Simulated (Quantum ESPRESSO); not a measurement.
# Complex bands of NaCaF3 (cubic perovskite type) under compression and tension, part 3 of 4

Wanted: energy, gap and decay constants of NaCaF3 (cubic perovskite type) over a range of lattice constants.

Quantum ESPRESSO 7.5; plane-wave DFT, PBE, GBRV ultrasoft pseudopotentials.

So far: Starting point; Self-consistent run, a = 4.133 Å; Complex band structure, a = 4.133 Å.

The structure was built from a prototype and need not be the compound's stable phase.

## Step 4: SCF with pw.x, a = 4.265 Å

The input, a1.scf.in:

```
&control
  prefix = 'a1.scf'
  outdir = './out'
  pseudo_dir = './pseudo'
  calculation = 'scf'
  tprnfor = .true.
/
&system
  ibrav = 0
  nat = 5
  ntyp = 3
  ecutwfc = 40
  ecutrho = 200
  occupations = 'fixed'
  nbnd = 24
/
&electrons
  conv_thr = 1e-09
  mixing_beta = 0.6
  electron_maxstep = 120
/
ATOMIC_SPECIES
  Na  22.9898  na_pbe_v1.5.uspp.F.UPF
  F   18.9984  f_pbe_v1.4.uspp.F.UPF
  Ca  40.0780  ca_pbe_v1.uspp.F.UPF
CELL_PARAMETERS angstrom
  4.26500000000000 0.00000000000000 0.00000000000000
  0.00000000000000 4.26500000000000 0.00000000000000
  0.00000000000000 0.00000000000000 4.26500000000000
ATOMIC_POSITIONS crystal
  Na  0.000000000000 0.000000000000 0.000000000000
  F   0.500000000000 0.500000000000 0.000000000000
  Ca  0.500000000000 0.500000000000 0.500000000000
  F   0.500000000000 0.000000000000 0.500000000000
  F   0.000000000000 0.500000000000 0.500000000000
K_POINTS automatic
  6 6 6 0 0 0
```

Launch:

```bash
> OMP_NUM_THREADS=1 mpirun -n 2 pw.x -nk 2 -in a1.scf.in > a1.scf.out
```

Log:

```text
[banner, memory and clock lines left out]
Program PWSCF v.7.5 starts
[...]
Message from routine setup:
[...]
number of electrons       =        40.00
     number of Kohn-Sham states=           24
     kinetic-energy cutoff     =      40.0000  Ry
     charge density cutoff     =     200.0000  Ry
[...]
number of k points=    20
[...]
Dense  grid:    25173 G-vectors     FFT dimensions: (  40,  40,  40)
[...]
Starting wfcs are   27 randomized atomic wfcs
[...]
estimated scf accuracy    <       0.71369794 Ry
[...]
estimated scf accuracy    <       0.38042065 Ry
[...]
estimated scf accuracy    <       0.00742839 Ry
[...]
estimated scf accuracy    <       0.00052143 Ry
[...]
estimated scf accuracy    <       0.00001364 Ry
[...]
estimated scf accuracy    <       0.00000056 Ry
[...]
estimated scf accuracy    <       0.00000009 Ry
[...]
estimated scf accuracy    <          2.0E-09 Ry
[...]
estimated scf accuracy    <          1.1E-09 Ry
[...]
highest occupied, lowest unoccupied level (ev):     0.9774    6.3226
!    total energy              =    -316.83325138 Ry
     estimated scf accuracy    <          2.5E-12 Ry
[...]
one-electron contribution =    -184.36581896 Ry
     hartree contribution      =     109.26737047 Ry
     xc contribution           =     -54.78845689 Ry
     ewald contribution        =    -186.94634601 Ry
     convergence has been achieved in  10 iterations
[...]
Total force =     0.000000     Total SCF correction =     0.000000
[...]
```

The job ended after 8.9 s (2 MPI ranks of Intel Xeon Platinum 8488C (Sapphire Rapids), shared host; peak memory 0.26 GiB).

Numbers from this step:

```
free energy                          : -4310.7360 eV
valence top, on the run's zero       : 0.9774 eV
conduction bottom, on the run's zero : 6.323 eV
gap by band count                    : 5.345 eV
```

## Step 5: Complex band structure, a = 4.265 Å

The input, a1.cbs.in:

```
&inputcond
  outdir = './out'
  prefixl = 'a1.scf'
  band_file = 'a1.cbs'
  ikind = 0
  ewind = 4.0
  epsproj = 1e-05
  nz1 = 7
  energy0 = 9.45
  denergy = -0.35
/
3
  0.00000000 0.00000000 1.00000000
  0.50000000 0.00000000 1.00000000
  0.50000000 0.50000000 1.00000000
31
```

Launch:

```bash
> OMP_NUM_THREADS=1 mpirun -n 2 pwcond.x -in a1.cbs.in > a1.cbs.out
```

Log:

```text
[banner, memory and clock lines left out]
Program PWCOND v.7.5 starts
[citation notice left out]

[...]
./out/a1.scf.save/

     IMPORTANT: XC functional enforced from input :
     Exchange-correlation= PBE
                           (   1   4   3   4   0   0   0)
     Any further DFT definition will be discarded
     Please, verify this is what you really want

     Reading collected, re-writing distributed wavefunctions

===== INPUT FILE containing the left lead =====

     GEOMETRY:

     lattice parameter (alat)  =       8.0597  a.u.
[...]
-0.1912636   0.0000000  -0.7000000
 Left moving states:
   k1(2pi/a)   k2(2pi/a)   E-Ef (eV)
  -0.0359231  -0.0000000  -0.7000000
  -0.0359231  -0.0000000  -0.7000000
   0.1912636   0.0000000  -0.7000000

---  E-Ef =   -1.0500000  k =    0.5000000   0.5000000
---  ie =         31  ik =          3
 Nchannels of the left tip =            3
 Right moving states:
   k1(2pi/a)   k2(2pi/a)   E-Ef (eV)
  -0.0879697   0.0000000  -1.0500000
  -0.0879697   0.0000000  -1.0500000
  -0.2782219   0.0000000  -1.0500000
 Left moving states:
   k1(2pi/a)   k2(2pi/a)   E-Ef (eV)
   0.0879697   0.0000000  -1.0500000
   0.0879697   0.0000000  -1.0500000
   0.2782219   0.0000000  -1.0500000

[...]
```

The job ended after 2 min (2 MPI ranks; peak memory 0.18 GiB; 4 min of CPU time).

This step gave:

```
peak of the smallest κ at the zone centre : 0.449 Å⁻¹
energy of the peak at the zone centre     : 2.8 eV
peak of the smallest κ at (1/2, 0)        : 0.529 Å⁻¹
```

K across = (0, 0) in the cell's reciprocal vectors; values within 0.0025 1/Å of each other count once, columns are sorted by size at each energy, a dash where no further value was kept. Table of Im kz of the slowest decaying states by energy, zero at the highest filled level of the SCF mesh:

| energy (eV) | decay 1 (Å⁻¹) | decay 2 (Å⁻¹) | decay 3 (Å⁻¹) |
| --- | --- | --- | --- |
| -1.05 | 0.576 | 0.581 | 0.671 |
| -0.70 | 0.375 | 0.383 | 1.30 |
| -0.35 | 0.381 | 0.39 | 0.509 |
| 0.00 | 0.104 | 0.334 | 0.337 |
| 0.35 | 0.236 | 0.569 | 0.62 |
| 0.70 | 0.304 | 0.645 | 0.656 |
| 1.05 | 0.351 | 0.66 | 0.709 |
| 1.40 | 0.385 | 0.666 | 0.746 |
| 1.75 | 0.411 | 0.667 | 0.772 |
| 2.10 | 0.43 | 0.663 | 0.79 |
| 2.45 | 0.443 | 0.655 | 0.803 |
| 2.80 | 0.449 | 0.645 | 0.812 |
| 3.15 | 0.448 | 0.634 | 0.816 |
| 3.50 | 0.438 | 0.622 | 0.818 |
| 3.85 | 0.417 | 0.613 | 0.817 |
| 4.20 | 0.382 | 0.605 | 0.814 |
| 4.55 | 0.331 | 0.6 | 0.808 |
| 4.90 | 0.256 | 0.596 | 0.8 |
| 5.25 | 0.123 | 0.592 | 0.79 |
| 5.60 | 0.589 | 0.778 | 0.888 |
| 5.95 | 0.585 | 0.763 | 0.875 |
| 6.30 | 0.58 | 0.746 | 0.861 |
| 6.65 | 0.574 | 0.726 | 0.845 |
| 7.00 | 0.568 | 0.704 | 0.827 |
| 7.35 | 0.56 | 0.678 | 0.807 |
| 7.70 | 0.053 | 0.551 | 0.647 |
| 8.05 | 0.075 | 0.54 | 0.612 |
| 8.40 | 0.037 | 0.527 | 0.569 |
| 8.75 | 0.513 | 0.516 | 0.705 |
| 9.10 | 0.446 | 0.496 | 0.671 |
| 9.45 | 0.339 | 0.477 | 0.585 |

## Step 6: SCF with pw.x, a = 4.397 Å

a2.scf.in, as its differences from the input of step 4:

```diff
@@ -1,3 +1,3 @@
 &control
-  prefix = 'a1.scf'
+  prefix = 'a2.scf'
   outdir = './out'
@@ -26,5 +26,5 @@
 CELL_PARAMETERS angstrom
-  4.26500000000000 0.00000000000000 0.00000000000000
-  0.00000000000000 4.26500000000000 0.00000000000000
-  0.00000000000000 0.00000000000000 4.26500000000000
+  4.39700000000000 0.00000000000000 0.00000000000000
+  0.00000000000000 4.39700000000000 0.00000000000000
+  0.00000000000000 0.00000000000000 4.39700000000000
 ATOMIC_POSITIONS crystal
```

Launch:

```bash
> OMP_NUM_THREADS=1 mpirun -n 2 pw.x -nk 2 -in a2.scf.in > a2.scf.out
```

Log:

```text
[banner, memory and clock lines left out]
Program PWSCF v.7.5 starts
[...]
Message from routine setup:
[...]
number of electrons       =        40.00
     number of Kohn-Sham states=           24
     kinetic-energy cutoff     =      40.0000  Ry
     charge density cutoff     =     200.0000  Ry
[...]
number of k points=    20
[...]
Dense  grid:    27369 G-vectors     FFT dimensions: (  40,  40,  40)
[...]
Starting wfcs are   27 randomized atomic wfcs
[...]
estimated scf accuracy    <       0.73085252 Ry
[...]
estimated scf accuracy    <       0.44132607 Ry
[...]
estimated scf accuracy    <       0.00789295 Ry
[...]
estimated scf accuracy    <       0.00074385 Ry
[...]
estimated scf accuracy    <       0.00001575 Ry
[...]
estimated scf accuracy    <       0.00000102 Ry
[...]
estimated scf accuracy    <       0.00000012 Ry
[...]
estimated scf accuracy    <          2.6E-09 Ry
[...]
estimated scf accuracy    <          2.6E-09 Ry
[...]
highest occupied, lowest unoccupied level (ev):     0.3707    5.4367
!    total energy              =    -316.84667523 Ry
     estimated scf accuracy    <          1.6E-10 Ry
[...]
one-electron contribution =    -193.59759607 Ry
     hartree contribution      =     112.74575589 Ry
     xc contribution           =     -54.66070593 Ry
     ewald contribution        =    -181.33412912 Ry
     convergence has been achieved in  10 iterations
[...]
Total force =     0.000000     Total SCF correction =     0.000000
[...]
```

Run time: 9.5 s. Hardware: 2 MPI ranks; peak memory 0.2 GiB.

Numbers from this step:

```
free energy                          : -4310.9186 eV
valence top, on the run's zero       : 0.3707 eV
conduction bottom, on the run's zero : 5.437 eV
gap by band count                    : 5.066 eV
```

The run needed 10 iterations to bring the estimated error under 1e-09 Ry.

## Step 7: Complex bands with pwcond.x, a = 4.397 Å

a2.cbs.in, as its differences from the input of step 5:

```diff
@@ -2,4 +2,4 @@
   outdir = './out'
-  prefixl = 'a1.scf'
-  band_file = 'a1.cbs'
+  prefixl = 'a2.scf'
+  band_file = 'a2.cbs'
   ikind = 0
```

Launch:

```bash
> OMP_NUM_THREADS=1 mpirun -n 2 pwcond.x -in a2.cbs.in > a2.cbs.out
```

Log:

```text
[banner, memory and clock lines left out]
Program PWCOND v.7.5 starts
[citation notice left out]

[...]
./out/a2.scf.save/

     IMPORTANT: XC functional enforced from input :
     Exchange-correlation= PBE
                           (   1   4   3   4   0   0   0)
     Any further DFT definition will be discarded
     Please, verify this is what you really want

     Reading collected, re-writing distributed wavefunctions

===== INPUT FILE containing the left lead =====

     GEOMETRY:

     lattice parameter (alat)  =       8.3091  a.u.
[...]
-0.1716872   0.0000000  -0.7000000
 Left moving states:
   k1(2pi/a)   k2(2pi/a)   E-Ef (eV)
   0.0023308   0.0000000  -0.7000000
   0.0025364   0.0000000  -0.7000000
   0.1716872   0.0000000  -0.7000000

---  E-Ef =   -1.0500000  k =    0.5000000   0.5000000
---  ie =         31  ik =          3
 Nchannels of the left tip =            3
 Right moving states:
   k1(2pi/a)   k2(2pi/a)   E-Ef (eV)
  -0.1467299   0.0000000  -1.0500000
  -0.1469311   0.0000000  -1.0500000
  -0.2848678   0.0000000  -1.0500000
 Left moving states:
   k1(2pi/a)   k2(2pi/a)   E-Ef (eV)
   0.1467299   0.0000000  -1.0500000
   0.1469311   0.0000000  -1.0500000
   0.2848678   0.0000000  -1.0500000

[...]
```

Elapsed: 2.3 min, on 2 MPI ranks; peak memory 0.18 GiB.

Read from the output:

| Quantity | Value |
| --- | --- |
| peak of the smallest κ at the zone centre | 0.452 Å⁻¹ |
| peak of the smallest κ at (1/2, 0) | 0.532 Å⁻¹ |

K across = (0, 0) in the cell's reciprocal vectors; values within 0.0025 1/Å of each other count once, columns are sorted by size at each energy, a dash where no further value was kept. Table of Im kz of the slowest decaying states by energy, zero at the highest filled level of the SCF mesh:

| energy (eV) | decay 1 (Å⁻¹) | decay 2 (Å⁻¹) | decay 3 (Å⁻¹) |
| --- | --- | --- | --- |
| -1.05 | 0.22 | 0.543 | 0.729 |
| -0.70 | 0.366 | 0.507 | 1.37 |
| 0.00 | 0.163 | 0.414 | 0.586 |
| 0.35 | 0.272 | 0.583 | 0.628 |
| 1.05 | 0.376 | 0.666 | 0.72 |
| 1.40 | 0.407 | 0.672 | 0.757 |
| 2.10 | 0.443 | 0.666 | 0.802 |
| 2.45 | 0.451 | 0.658 | 0.815 |
| 2.80 | 0.452 | 0.647 | 0.823 |
| 3.50 | 0.424 | 0.626 | 0.828 |
| 3.85 | 0.393 | 0.618 | 0.826 |
| 4.55 | 0.276 | 0.605 | 0.815 |
| 4.90 | 0.162 | 0.6 | 0.806 |
| 5.60 | 0.59 | 0.78 | 0.879 |
| 5.95 | 0.584 | 0.764 | 0.865 |
| 6.30 | 0.577 | 0.745 | 0.848 |
| 7.00 | 0.559 | 0.697 | 0.81 |
| 7.35 | 0.066 | 0.548 | 0.667 |
| 8.05 | 0.521 | 0.59 | 0.735 |
| 8.40 | 0.504 | 0.536 | 0.703 |
| 9.10 | 0.352 | 0.46 | 0.583 |
| 9.45 | 0.433 | 0.578 | 0.988 |

K across = (1/2, 0) in the cell's reciprocal vectors; values within 0.0025 1/Å of each other count once, columns are sorted by size at each energy, a dash where no further value was kept. Table of Im kz of the slowest decaying states by energy, zero at the highest filled level of the SCF mesh:

| energy (eV) | decay 1 (Å⁻¹) | decay 2 (Å⁻¹) | decay 3 (Å⁻¹) |
| --- | --- | --- | --- |
| -1.05 | 0.558 | 0.802 | 0.845 |
| -0.70 | 0.065 | 0.084 | 0.159 |
| -0.35 | 0.518 | 0.84 | 1.05 |
| 0.00 | 0.063 | 0.2 | 0.416 |
| 0.35 | 0.301 | 0.545 | 0.59 |
| 0.70 | 0.36 | 0.677 | 0.77 |
| 1.05 | 0.403 | 0.732 | 0.8 |
| 1.40 | 0.435 | 0.769 | 0.819 |
| 1.75 | 0.461 | 0.795 | 0.832 |
| 2.10 | 0.481 | 0.813 | 0.838 |
| 2.45 | 0.497 | 0.825 | 0.841 |
| 2.80 | 0.509 | 0.833 | 0.839 |
| 3.15 | 0.519 | 0.835 | 0.9 |
| 3.50 | 0.526 | 0.827 | 0.838 |
| 3.85 | 0.53 | 0.817 | 0.836 |
| 4.20 | 0.532 | 0.804 | 0.831 |
| 4.55 | 0.531 | 0.789 | 0.824 |
| 4.90 | 0.527 | 0.771 | 0.814 |
| 5.25 | 0.52 | 0.724 | 0.752 |
| 5.60 | 0.509 | 0.649 | 0.73 |
| 5.95 | 0.493 | 0.573 | 0.708 |
| 6.30 | 0.471 | 0.486 | 0.685 |
| 6.65 | 0.377 | 0.439 | 0.661 |
| 7.00 | 0.204 | 0.395 | 0.639 |
| 7.35 | 0.333 | 0.617 | 0.675 |
| 7.70 | 0.239 | 0.596 | 0.64 |
| 8.05 | 0.575 | 0.598 | 0.725 |
| 8.40 | 0.147 | 0.547 | 0.553 |
| 8.75 | 0.185 | 0.48 | 0.53 |
| 9.10 | 0.173 | 0.385 | 0.506 |
| 9.45 | 0.072 | 0.208 | 0.44 |

K across = (1/2, 1/2) in the cell's reciprocal vectors; values within 0.0025 1/Å of each other count once, columns are sorted by size at each energy, a dash where no further value was kept. Im kz of the slowest decaying states against energy, zero at the highest filled level of the SCF mesh:

| energy (eV) | decay 1 (Å⁻¹) | decay 2 (Å⁻¹) | decay 3 (Å⁻¹) |
| --- | --- | --- | --- |
| -1.05 | 0.71 | 1.07 | 1.23 |
| -0.70 | 0.812 | 1.17 | 1.24 |
| -0.35 | 0.106 | 0.871 | 1.18 |
| 0.00 | 0.257 | 0.909 | 1.12 |
| 0.35 | 0.332 | 0.509 | 0.936 |
| 0.70 | 0.384 | 0.83 | 0.954 |
| 1.05 | 0.423 | 0.868 | 0.965 |
| 1.40 | 0.453 | 0.893 | 0.973 |
| 1.75 | 0.478 | 0.911 | 0.976 |
| 2.10 | 0.498 | 0.922 | 0.977 |
| 2.45 | 0.514 | 0.928 | 0.975 |
| 2.80 | 0.527 | 0.931 | 0.971 |
| 3.15 | 0.538 | 0.931 | 0.965 |
| 3.50 | 0.546 | 0.928 | 0.957 |
| 3.85 | 0.553 | 0.922 | 0.948 |
| 4.20 | 0.557 | 0.914 | 0.938 |
| 4.55 | 0.56 | 0.903 | 0.927 |
| 4.90 | 0.561 | 0.891 | 0.914 |
| 5.25 | 0.561 | 0.876 | 0.902 |
| 5.60 | 0.559 | 0.858 | 0.89 |
| 5.95 | 0.555 | 0.838 | 0.88 |
| 6.30 | 0.55 | 0.816 | 0.873 |
| 6.65 | 0.543 | 0.791 | 0.874 |
| 7.00 | 0.535 | 0.762 | 0.894 |
| 7.35 | 0.524 | 0.702 | 0.756 |
| 7.70 | 0.512 | 0.635 | 0.747 |
| 8.05 | 0.34 | 0.497 | 0.574 |
| 8.40 | 0.48 | 0.509 | 0.681 |
| 8.75 | 0.271 | 0.434 | 0.459 |
| 9.10 | 0.281 | 0.334 | 0.435 |
| 9.45 | 0.123 | 0.237 | 0.406 |

## Step 8: SCF with pw.x, a = 4.529 Å

a3.scf.in, as its differences from the input of step 6:

```diff
@@ -1,3 +1,3 @@
 &control
-  prefix = 'a2.scf'
+  prefix = 'a3.scf'
   outdir = './out'
@@ -26,5 +26,5 @@
 CELL_PARAMETERS angstrom
-  4.39700000000000 0.00000000000000 0.00000000000000
-  0.00000000000000 4.39700000000000 0.00000000000000
-  0.00000000000000 0.00000000000000 4.39700000000000
+  4.52900000000000 0.00000000000000 0.00000000000000
+  0.00000000000000 4.52900000000000 0.00000000000000
+  0.00000000000000 0.00000000000000 4.52900000000000
 ATOMIC_POSITIONS crystal
```

Launch:

```bash
> OMP_NUM_THREADS=1 mpirun -n 2 pw.x -nk 2 -in a3.scf.in > a3.scf.out
```

Log:

```text
[banner, memory and clock lines left out]
Program PWSCF v.7.5 starts
[...]
Message from routine setup:
[...]
number of electrons       =        40.00
     number of Kohn-Sham states=           24
     kinetic-energy cutoff     =      40.0000  Ry
     charge density cutoff     =     200.0000  Ry
[...]
number of k points=    20
[...]
Dense  grid:    30047 G-vectors     FFT dimensions: (  40,  40,  40)
[...]
Starting wfcs are   27 randomized atomic wfcs
[...]
estimated scf accuracy    <       0.75584514 Ry
[...]
estimated scf accuracy    <       0.50943725 Ry
[...]
estimated scf accuracy    <       0.00845723 Ry
[...]
estimated scf accuracy    <       0.00099658 Ry
[...]
estimated scf accuracy    <       0.00001795 Ry
[...]
estimated scf accuracy    <       0.00000250 Ry
[...]
estimated scf accuracy    <       0.00000018 Ry
[...]
estimated scf accuracy    <          7.4E-09 Ry
[...]
estimated scf accuracy    <          6.2E-09 Ry
[...]
highest occupied, lowest unoccupied level (ev):    -0.1520    4.6582
!    total energy              =    -316.84320900 Ry
     estimated scf accuracy    <          2.8E-10 Ry
[...]
one-electron contribution =    -202.35903116 Ry
     hartree contribution      =     116.11693728 Ry
     xc contribution           =     -54.55206109 Ry
     ewald contribution        =    -176.04905403 Ry
     convergence has been achieved in  10 iterations
[...]
Total force =     0.000000     Total SCF correction =     0.000000
[...]
```

Wall time 10 s (2 MPI ranks); peak memory 0.25 GiB.

Numbers from this step:

- free energy: -4310.8715 eV
- valence top, on the run's zero: -0.1520 eV
- conduction bottom, on the run's zero: 4.658 eV
- gap by band count: 4.810 eV

## Step 9: Complex bands with pwcond.x, a = 4.529 Å

a3.cbs.in, as its differences from the input of step 7:

```diff
@@ -2,4 +2,4 @@
   outdir = './out'
-  prefixl = 'a2.scf'
-  band_file = 'a2.cbs'
+  prefixl = 'a3.scf'
+  band_file = 'a3.cbs'
   ikind = 0
```

Launch:

```bash
> OMP_NUM_THREADS=1 mpirun -n 2 pwcond.x -in a3.cbs.in > a3.cbs.out
```

Log:

```text
[banner, memory and clock lines left out]
Program PWCOND v.7.5 starts
[citation notice left out]

[...]
./out/a3.scf.save/

     IMPORTANT: XC functional enforced from input :
     Exchange-correlation= PBE
                           (   1   4   3   4   0   0   0)
     Any further DFT definition will be discarded
     Please, verify this is what you really want

     Reading collected, re-writing distributed wavefunctions

===== INPUT FILE containing the left lead =====

     GEOMETRY:

     lattice parameter (alat)  =       8.5586  a.u.
[...]
-0.1539296   0.0000000  -0.7000000
 Left moving states:
   k1(2pi/a)   k2(2pi/a)   E-Ef (eV)
   0.0451308   0.0000000  -0.7000000
   0.0451354   0.0000000  -0.7000000
   0.1539297   0.0000000  -0.7000000

---  E-Ef =   -1.0500000  k =    0.5000000   0.5000000
---  ie =         31  ik =          3
 Nchannels of the left tip =            3
 Right moving states:
   k1(2pi/a)   k2(2pi/a)   E-Ef (eV)
  -0.2195725   0.0000000  -1.0500000
  -0.2195725   0.0000000  -1.0500000
  -0.3038432   0.0000000  -1.0500000
 Left moving states:
   k1(2pi/a)   k2(2pi/a)   E-Ef (eV)
   0.2195725   0.0000000  -1.0500000
   0.2195725   0.0000000  -1.0500000
   0.3038433   0.0000000  -1.0500000

[...]
```

The job ended after 2.6 min (2 MPI ranks; peak memory 0.19 GiB).

Read from the output:

| Property | Result |
| --- | --- |
| peak of the smallest κ at the zone centre | 0.454 Å⁻¹ |
| energy of the peak at the zone centre | 2.45 eV |
| peak of the smallest κ at (1/2, 0) | 0.534 Å⁻¹ |

K across = (0, 0) in the cell's reciprocal vectors; values within 0.0025 1/Å of each other count once, columns are sorted by size at each energy, a dash where no further value was kept. The Im kz of the slowest decaying states by energy, zero at the highest filled level of the SCF mesh:

| energy (eV) | decay 1 (Å⁻¹) | decay 2 (Å⁻¹) | decay 3 (Å⁻¹) |
| --- | --- | --- | --- |
| -1.05 | 0.344 | 0.531 | 0.775 |
| -0.70 | 0.094 | 0.355 | 0.588 |
| 0.00 | 0.195 | 0.434 | 0.592 |
| 0.35 | 0.298 | 0.593 | 0.635 |
| 1.05 | 0.395 | 0.672 | 0.732 |
| 1.40 | 0.422 | 0.676 | 0.769 |
| 2.10 | 0.451 | 0.669 | 0.813 |
| 2.45 | 0.454 | 0.66 | 0.825 |
| 2.80 | 0.449 | 0.649 | 0.832 |
| 3.50 | 0.405 | 0.629 | 0.836 |
| 3.85 | 0.362 | 0.621 | 0.833 |
| 4.55 | 0.202 | 0.607 | 0.82 |
| 4.90 | 0.601 | 0.809 | 0.895 |
| 5.60 | 0.587 | 0.78 | 0.868 |
| 5.95 | 0.578 | 0.762 | 0.852 |
| 6.30 | 0.569 | 0.74 | 0.833 |
| 7.00 | 0.072 | 0.545 | 0.686 |
| 7.35 | 0.071 | 0.53 | 0.651 |
| 8.05 | 0.493 | 0.555 | 0.702 |
| 8.40 | 0.47 | 0.481 | 0.664 |
| 9.10 | 0.41 | 0.565 | 0.976 |
| 9.45 | 0.251 | 0.368 | 0.495 |

(Continued in part 4 of 4.)

[Logs are printed without paths, hosts, clocks, repeated set-up lines and the standing remarks that a program may print on its own settings, such as how far it seeks lower states.]

[Hosts, paths, dates, database ids (printed as entryN), source tags and the programs' standing remarks are cut or masked in the printed files.]

[Maps of the electrostatic potential energy from the unnamed code leave out the sawtooth potential of an applied field or a dipole correction, so their vacuum need not be flat; planar profiles and work functions include it.]
